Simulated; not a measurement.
# CsS3I: complex band structure

Aim: relax a made-up compound, CsS3I, and see how good a tunnel barrier it would be. It is built by putting S for O, Cs for K in the KIO3 structure of space group R3, with the volume rescaled by atomic radii. The parent structure comes from the Materials Project.

Method: r2SCAN DFT, plane waves, PAW files, in the first sound run; inputs show where later runs differ.

This is a report of a sequence of runs, with most program output left out.

The structure was built from a prototype and need not be the compound's stable phase.

## Step 1: The starting structure

The structure is trigonal, space group R3 (No. 146). Conventional cell: a = 7.247 Å, b = 7.247 Å, c = 9.230 Å, α = 90.00°, β = 90.00°, γ = 120.00°. Cs has 12 S at 3.44 to 4.07 Å and 6 I at 4.45 to 4.46 Å nearest. Nearest to I lie 3 S at 2.11 Å and 6 Cs at 4.45 to 4.46 Å. S has 1 I at 2.11 Å and 4 Cs at 3.44 to 4.07 Å nearest. It derives from KIO3. S for O, Cs for K in the KIO3 structure of space group R3. Farther neighbours and most contacts between anions are not listed.

## Step 2: Relaxing the new crystal

The substituted atoms don't fit the parent's cell, so cell and atoms relax together. A small smearing keeps the run stable in case the gap closes on the way.

Contents of input.yaml:

```yaml
crystal:
  lattice:
    - [3.6234555089, 2.0920030134, 3.0766816818]
    - [-3.6234555089, 2.0920030134, 3.0766816818]
    - [0.0, -4.1840060269, 3.0766816818]
  atoms:
    - { symbol: Cs, position: [0.505789, 0.505789, 0.505789] }
    - { symbol: I, position: [0.004742, 0.004742, 0.004742] }
    - { symbol: S, position: [0.599984, 0.035378, 0.057337] }
    - { symbol: S, position: [0.035378, 0.057337, 0.599984] }
    - { symbol: S, position: [0.057337, 0.599984, 0.035378] }
kpoints:
  mp_grid: { grid: [4, 4, 4] }
scf:
  occupations: { method: gaussian, width: 0.03 }
hamiltonian:
  xc: r2scan
output:
  forces: true
  stress: true
relax:
  f_tol: 0.02
  max_steps: 60
  cell: {}
```

Started as:

```
dft run input.yaml --threads 2 --pin off --max-ram 4096MiB --backend cpu --events-out ev --progress --plain --runs-dir out
```

The job ended after 51 s (2 threads of Arm Neoverse V2, shared host; peak memory 0.77 GiB).

Step by step:

```
step  energy less that of the first step (eV)  largest force component (eV/Å)  pressure (GPa)  volume (Å³)
   1                                   0.0000                          4.5496           15.05       139.93
   2                                  -1.5919                          0.4878            1.03       155.23
   3                                  -1.7233                          0.1089            0.12       164.44
   4                                  -1.7526                          0.0488            0.10       167.29
   5                                  -1.7578                          0.0742            0.08       168.23
   6                                  -1.7586                          0.0264            0.03       168.31
   7                                  -1.7592                          0.0144           -0.02       168.50
   8                                  -1.7596                          0.0112           -0.02       168.77
  9*                                  -1.7626                          0.0117           -0.02       168.77
```

Relaxation steps marked * repeat the geometry before them on a plane-wave basis chosen anew for their cell, so energy and pressure can jump there.

The run keeps the 3 symmetry operations that it works with, so distortions that break them were not tested.

```
     cell as run  before  after   change
           a (Å)   5.193  5.553   +6.9 %
           b (Å)   5.193  5.553   +6.9 %
           c (Å)   5.193  5.553   +6.9 %
           α (°)   88.49  84.18   -4.9 %
           β (°)   88.49  84.18   -4.9 %
           γ (°)   88.49  84.18   -4.9 %
volume (Å³/atom)   27.99  33.75  +20.6 %
```

The atoms that moved most (Å, as changes of fractional coordinates times the final cell):

```
atom      dx      dy      dz  length
 Cs1   0.000   0.000   0.298   0.298
  I2   0.000   0.000  -0.266   0.266
  S3  -0.239  -0.040  -0.011   0.243
  S5   0.154  -0.187  -0.011   0.243
  S4   0.085   0.227  -0.011   0.243
```

This step gave:

| Property | Result |
| --- | --- |
| free energy | -15931.8100 eV |
| Fermi energy | 4.030 eV |
| pressure | -0.01840 GPa |

The largest force component on a free atom ends at 0.012 eV/Å.

## Step 3: The bulk crystal and its band edges

The energy window and the wavevectors of the next steps follow from the band edges, so these are searched first, off the mesh as well.

Contents of input.yaml:

```yaml
crystal:
  lattice:
    - [3.722191353, 2.1490081796, 3.5164858488]
    - [-3.722191353, 2.1490081796, 3.5164858488]
    - [0.0, -4.2980163592, 3.5164858488]
  atoms:
    - { symbol: Cs, position: [0.5340288088, 0.5340288088, 0.5340288088] }
    - { symbol: I, position: [-0.0204717363, -0.0204717363, -0.0204717363] }
    - { symbol: S, position: [0.563772583, 0.0633948552, 0.0625054894] }
    - { symbol: S, position: [0.0633948552, 0.0625054894, 0.563772583] }
    - { symbol: S, position: [0.0625054894, 0.563772583, 0.0633948552] }
kpoints:
  mp_grid: { grid: [6, 6, 6] }
  band_path: { path: [VBM, CBM], npoints: 30 }
scf:
  occupations: { method: fixed }
hamiltonian:
  xc: r2scan
output:
  eigenvalues: true
  write_potential: true
  write_density: true
  volumetric_format: npy
```

Run time: 47 s. Hardware: 2 threads; peak memory 0.77 GiB; 94 s of CPU time.

This step gave:

```yaml
free_energy: -15931.8161 eV
fermi_energy: 3.544 eV
gap_on_the_k_mesh: 0.9703 eV
gap_on_path: 0.9703 eV, by band count; negative where bands overlap
direct_gap_on_path: 0.9703 eV
edge_places_on_path: 0, 0 1/A along the path
```

Levels at VBM (eV): -7.20, -7.20, -7.20, -4.46, -4.46, -4.28, -1.51, -1.51, -0.27, -0.13, -0.13, 0.00, 0.97, 1.78, 1.78, 5.91, 6.75.

The searched edges give 0.970 eV, as on the mesh.

## Step 4: Decaying states in the gap, plane (110), k-mesh 6×6×6

This step: r2SCAN DFT, plane waves, PAW files; complex bands by layer matching along the plane's normal.

The same crystal is laid in a cell whose first two vectors span the (110) plane (indices of the standard conventional cell, whose axes can be ordered otherwise than in the bulk input). At fixed energy and wavevector in the plane the solver finds all kz, real and complex. A few wavevectors are listed, (0, 0) and (-0.5, 0) in units of the plane's reciprocal vectors; the slowest state needn't be among them.

Contents of input.yaml:

```yaml
crystal:
  lattice:
    - [5.553252862, 0.0, 0.0]
    - [1.126979264, 8.164897627, 0.0]
    - [0.563489632, 4.082448814, 3.722191353]
  atoms:
    - { symbol: Cs, position: [0.5340288088, 0.5340288088, 0.0] }
    - { symbol: I, position: [0.9795282637, 0.9795282637, 0.0] }
    - { symbol: S, position: [0.0633948552, 0.0625054894, 0.5012670936] }
    - { symbol: S, position: [0.0625054894, 0.563772583, 0.4996222722] }
    - { symbol: S, position: [0.563772583, 0.0633948552, 0.9991106342] }
kpoints:
  mp_grid: { grid: [6, 6, 6] }
scf:
  occupations: { method: fixed }
hamiltonian:
  xc: r2scan
output:
  eigenvalues: true
  transmission:
    leads: [[0, 0]]
    kpoints: [[0.0, 0.0], [-0.5, 0.0]]
    e_range: [-1.0, 1.97]
    de: 0.07
```

Wall time 2.1 min (2 threads); peak memory 2 GiB.

Numbers from this step:

- level to which the leads are filled: 0.4851 eV from the Fermi level
- decay constant at the filling level, zone centre: 0.1924 Å⁻¹
- decay constant at the filling level, slowest listed point: 0.1434 Å⁻¹

K parallel (0, 0); values up to 1.5 1/Å, a degenerate pair printed once or twice; energies at which all values exceed this have no row. The Im kz of the slowest decaying states by energy, zero at the highest filled level on the SCF mesh:

```
energy (eV)  decay 1 (Å⁻¹)  decay 2 (Å⁻¹)  decay 3 (Å⁻¹)  decay 4 (Å⁻¹)
      -1.00         0.0488          0.121          0.186          0.546
      -0.86          0.177          0.265          0.345          0.425
      -0.72          0.138          0.313          0.333          0.479
      -0.58         0.0177          0.136          0.145          0.231
      -0.44          0.153          0.162          0.374          0.489
      -0.30          0.121          0.198          0.200          0.423
      -0.09         0.0334          0.188          0.254          0.256
      -0.02          0.105          0.198          0.270          0.271
       0.05          0.136          0.207          0.284          0.284
       0.19          0.168          0.220          0.304          0.307
       0.33          0.184          0.229          0.318          0.325
       0.47          0.192          0.235          0.327          0.340
       0.61          0.195          0.239          0.334          0.351
       0.75          0.193          0.241          0.338          0.361
       0.89          0.188          0.241          0.340          0.368
       1.03          0.178          0.239          0.340          0.374
       1.24          0.155          0.231          0.337          0.380
       1.38          0.132          0.222          0.333          0.382
       1.52         0.0969          0.209          0.314          0.340
       1.66        0.00432          0.192          0.267          0.373
       1.80          0.167          0.233          0.381          0.387
       1.94          0.131          0.199          0.377          0.397
```

K parallel (-0.5, 0); values up to 1.5 1/Å, a degenerate pair printed once or twice; energies at which all values exceed this have no row. Table of Im kz of the slowest decaying states by energy, zero at the highest filled level on the SCF mesh:

```
energy (eV)  decay 1 (Å⁻¹)  decay 2 (Å⁻¹)  decay 3 (Å⁻¹)  decay 4 (Å⁻¹)
      -1.00         0.0178          0.195          0.251          0.527
      -0.86          0.101          0.214          0.266          0.547
      -0.79         0.0710          0.233          0.271          0.554
      -0.65         0.0577          0.221          0.278          0.517
      -0.51          0.193          0.281          0.507          0.527
      -0.44          0.201          0.282          0.504          0.531
      -0.30          0.221          0.279          0.499          0.506
      -0.16          0.140          0.238          0.267          0.460
      -0.09         0.0730          0.137          0.239          0.246
      -0.02          0.106          0.213          0.252          0.283
       0.05         0.0920          0.127          0.251          0.258
       0.19          0.135          0.178          0.268          0.272
       0.26          0.141          0.199          0.270          0.272
       0.40          0.145          0.228          0.262          0.279
       0.54          0.140          0.250          0.283          0.420
       0.68          0.126          0.243          0.256          0.287
       0.75          0.114          0.237          0.259          0.288
       0.89         0.0740          0.224          0.259          0.289
       1.03          0.209          0.253          0.289          0.438
       1.10          0.201          0.247          0.288          0.437
       1.24          0.183          0.230          0.286          0.435
       1.38          0.161          0.205          0.283          0.432
       1.45          0.148          0.189          0.280          0.430
       1.59          0.114          0.146          0.275          0.426
       1.73         0.0577         0.0733          0.268          0.420
       1.80          0.264          0.417          0.438          0.535
       1.94          0.254          0.409          0.437          0.538
```

K parallel (-0.5, 0). Re kz of states that move upwards against energy, zero at the highest filled level on the SCF mesh:

```
energy (eV)  channel 1 (Å⁻¹)  channel 2 (Å⁻¹)  channel 3 (Å⁻¹)  channel 4 (Å⁻¹)
      -1.00           -0.132            0.392                -                -
      -0.86            0.232            0.503                -                -
      -0.79            0.301            0.543                -                -
      -0.65            0.282            0.405            0.610                -
      -0.51            0.151            0.401            0.491            0.672
      -0.44            0.254            0.461            0.532            0.703
      -0.30            0.424            0.589            0.617            0.788
      -0.16            0.599            0.736            0.768                -
      -0.09            0.691                -                -                -
      -0.02            0.780                -                -                -
       0.05                -                -                -                -
       0.19                -                -                -                -
       0.26                -                -                -                -
       0.40                -                -                -                -
       0.54                -                -                -                -
       0.68                -                -                -                -
       0.75                -                -                -                -
       0.89                -                -                -                -
       1.03           -0.776                -                -                -
       1.10           -0.740                -                -                -
       1.24           -0.684                -                -                -
       1.38           -0.634                -                -                -
       1.45           -0.610                -                -                -
       1.59           -0.560                -                -                -
       1.73           -0.506                -                -                -
       1.80           -0.801           -0.789           -0.477                -
       1.94           -0.730           -0.701           -0.415                -
```

At the listed wavevectors the last open channel is at -0.02 eV and the next at +1.03 eV on the grid. At +0.47 eV, the grid energy nearest the filling level (the middle of the gap on the SCF mesh), the slowest state at the listed wavevectors decays with κ = 0.143 Å⁻¹, its amplitude falling by e over 7.0 Å. Through 1 nm of this crystal that state's transmission falls by exp(−2 × 0.143 Å⁻¹ × 10 Å) = 0.057.

(Continued in part 2 of 2.)

[Logs are printed without paths, hosts, clocks, repeated set-up lines and the standing remarks that a program may print on its own settings, such as how far it seeks lower states.]

[Hosts, paths, dates, database ids (printed as entryN), source tags and the programs' standing remarks are cut or masked in the printed files.]
